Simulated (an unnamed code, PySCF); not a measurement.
Spin states of Cl2OW (SMILES [O]=[W]([Cl])[Cl]), each relaxed with B3LYP-D3(BJ)/def2-TZVP.
State 1 (charge 0, multiplicity 3):
```xyz
4

W     -0.1150    -0.0741    -0.0344
O     -1.3520    -1.1949    -0.2852
Cl    -0.3643     2.0618    -0.8215
Cl     1.7733    -0.7258     1.0850
```
State 2 (charge 0, multiplicity 1):
```tsv
atom	x (Å)	y (Å)	z (Å)
W	-0.0397	-0.0061	-0.0192
O	-1.2706	-1.1212	-0.2685
Cl	-0.4706	2.0265	-0.8621
Cl	1.7229	-0.8322	1.0937
```

Singlets are restricted, other states unrestricted; no spin–orbit coupling, no relativity up to Kr; see below for the cores. The largest T1 diagnostic is 0.028.

Codes used: the unnamed code with Gaussian orbitals; PySCF for the dispersion terms.  In def2 rows elements past Kr take small-core potentials, without spin–orbit coupling.

Problem. One of these levels gives 14.2 kJ/mol for the energy of the multiplicity-1 state less that of the multiplicity-3 state. Which one is it?
A. BLYP-D3(BJ)/def2-TZVPP
B. PBE-D3(BJ)/def2-TZVPP
C. r2SCAN/def2-TZVPP
D. SVWN5/def2-TZVPP

Solution. B, PBE-D3(BJ)/def2-TZVPP. The others give -8.6 (SVWN5/def2-TZVPP), 0.8 (BLYP-D3(BJ)/def2-TZVPP), 31.5 (r2SCAN/def2-TZVPP)
